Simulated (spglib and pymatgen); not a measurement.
An unreduced description of a crystal follows.

```cif
data_AsCu3Se4
_chemical_formula_sum 'As1 Cu3 Se4'
_space_group_name_H-M_alt 'P 1'
_space_group_IT_number 1
_cell_length_a 6.78089
_cell_length_b 12.36989
_cell_length_c 5.55948
_cell_angle_alpha 116.708
_cell_angle_beta 114.201
_cell_angle_gamma 24.201
loop_
_space_group_symop_operation_xyz
  'x, y, z'
loop_
_atom_site_label
_atom_site_type_symbol
_atom_site_fract_x
_atom_site_fract_y
_atom_site_fract_z
_atom_site_occupancy
As1 As 0.04292 0.73947 0.97133 1
Cu1 Cu 0.04292 0.48947 0.22133 1
Cu2 Cu 0.04292 0.98947 0.72133 1
Cu3 Cu 0.04292 0.23947 0.47133 1
Se1 Se 0.53540 0.86438 0.09624 1
Se2 Se 0.53540 0.12208 0.84642 1
Se3 Se 0.55044 0.61456 0.35394 1
Se4 Se 0.55044 0.35686 0.58872 1
```

**Question.** Find the space group, the conventional cell and the occupied Wyckoff positions.

**Answer.** Tetragonal, point group -42m, Pearson symbol tI16; the primitive cell holds 8 atoms. Sites, in one of the equivalent choices of origin:

Space group I-42m (No. 121); a = b = 5.559 Å, c = 11.050 Å, α = β = γ = 90.00°

| atom | site | symmetry | x | y | z |
|---|---|---|---|---|---|
| Cu | 4d | -4.. | 0.0000 | 0.5000 | 0.2500 |
| Cu | 2b | -42m | 0.0000 | 0.0000 | 0.5000 |
| As | 2a | -42m | 0.0000 | 0.0000 | 0.0000 |
| Se | 8i | ..m | 0.2462 | 0.2462 | 0.3711 |

Structure: Materials Project mp-675626, relaxed with DFT. Analysis: spglib and pymatgen, 0.01 Å.
